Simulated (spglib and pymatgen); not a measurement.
A powder of Ga2(Co7B2)3 is cubic.

Simulated powder pattern, Co Kα, λ = 1.79026 Å (kinematic, ideal powder, no thermal factors, no anomalous dispersion; the 18 strongest lines at most, above 1 %, up to 2θ = 90°):

```
2θ (°)  I/Imax (%)
------  ----------
17.04          1.2
32.97          1.5
34.48          1.0
40.02          5.2
43.79          1.0
44.99           29
49.56           33
52.79          100
57.89           22
60.81           26
61.77           11
65.51          3.4
68.25          3.4
69.15          8.3
86.38          5.2
89.74          8.7
```

What lattice and cell parameters give these lines?

With 1/d² = (h² + k² + l²)/a², the values of sin²θ stand in the ratios 3 : 11 : 12 : 16 : 19 : 20 : 24 : 27 : 32 : 35 : 36 : 40 : 43 : 44 : 64 : 68. Centring F, a = b = c = 10.463 Å, α = β = γ = 90.00°. Lines: 17.04° (111), 32.97° (311), 34.48° (222), 40.02° (400), 43.79° (331), 44.99° (420), 49.56° (422), 52.79° (333)+(511), 57.89° (440), 60.81° (531), 61.77° (600)+(442), 65.51° (620), 68.25° (533), 69.15° (622), 86.38° (800), 89.74° (644)+(820). The structure behind the pattern has space group Fm-3m (No. 225); the lines alone need not fix it.

Structure: Materials Project mp-1194289, relaxed with DFT. (spglib and pymatgen; tolerance 0.01 Å.)
